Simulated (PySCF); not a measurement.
Mo(NH)(F)2(Cl)2 (Cl2F2HMoN), SMILES [NH]=[Mo]([F])([F])([Cl])[Cl], multiplicity 1. Atoms are numbered in the order given.

```xyz
7

Mo     0.0000     0.0000    -0.1296
N      0.0000     0.0000    -1.8127
H      0.0000     0.0000    -2.8327
F      1.8111     0.0000     0.2916
F     -1.8111     0.0000     0.2916
Cl     0.0000    -2.2366     0.4623
Cl     0.0000     2.2366     0.4623
```

The structure is a stationary point at B3LYP-D3(BJ)/def2-SVP. The spin state was assumed, not searched. The def2 effective core potentials stand for the cores of Mo; spin–orbit coupling is left out.

Computed with r2SCAN/def2-TZVP (PySCF).

Symmetry labels are those of the subgroup C2v that the program uses (full group C2v).

Computed valence orbital energies around the gap with their symmetry:
```
orbital  symmetry  energy (eV)
-------  --------  -----------
HOMO−7         B1       -10.94
HOMO−6         B2       -10.65
HOMO−5         B1        -9.18
HOMO−4         B2        -9.15
HOMO−3         A1        -8.69
HOMO−2         B1        -8.52
HOMO−1         A2        -8.34
HOMO           B2        -8.26
LUMO           A2        -5.47
LUMO+1         B2        -4.00
LUMO+2         B1        -3.52
LUMO+3         A1        -3.26
```
